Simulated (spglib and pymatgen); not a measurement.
This cell was written in a non-standard basis with a shifted origin.

```cif
data_AgAs2PrZn
_chemical_formula_sum 'Ag1 As2 Pr1 Zn1'
_space_group_name_H-M_alt 'P 1'
_space_group_IT_number 1
_cell_length_a 6.98601
_cell_length_b 4.34984
_cell_length_c 4.34984
_cell_angle_alpha 60.000
_cell_angle_beta 90.000
_cell_angle_gamma 90.000
loop_
_space_group_symop_operation_xyz
  'x, y, z'
loop_
_atom_site_label
_atom_site_type_symbol
_atom_site_fract_x
_atom_site_fract_y
_atom_site_fract_z
_atom_site_occupancy
Ag1 Ag 0.74620 0.77861 0.28249 1
As1 As 0.86085 0.44528 0.94916 1
As2 As 0.35766 0.77861 0.28249 1
Pr1 Pr 0.09411 0.11194 0.61582 1
Zn1 Zn 0.48258 0.44528 0.94916 1
```

**Question.** Reduce this cell to its standard setting and name the space group.

**Answer.** Trigonal, point group 3m, Pearson symbol hP5; the primitive cell holds 5 atoms. Sites, in one of the equivalent choices of origin:

Space group P3m1 (No. 156); a = 4.350 Å, b = 4.350 Å, c = 6.986 Å, α = 90.00°, β = 90.00°, γ = 120.00°

| atom | site | symmetry | x | y | z |
|---|---|---|---|---|---|
| Pr | 1a | 3m. | 0.0000 | 0.0000 | 0.9858 |
| Zn | 1c | 3m. | 0.6667 | 0.3333 | 0.3743 |
| Ag | 1b | 3m. | 0.3333 | 0.6667 | 0.6379 |
| As | 1b | 3m. | 0.3333 | 0.6667 | 0.2494 |
| As | 1c | 3m. | 0.6667 | 0.3333 | 0.7526 |

Structure: Materials Project mp-1219712, relaxed with DFT. By spglib and pymatgen, symprec 0.01 Å.
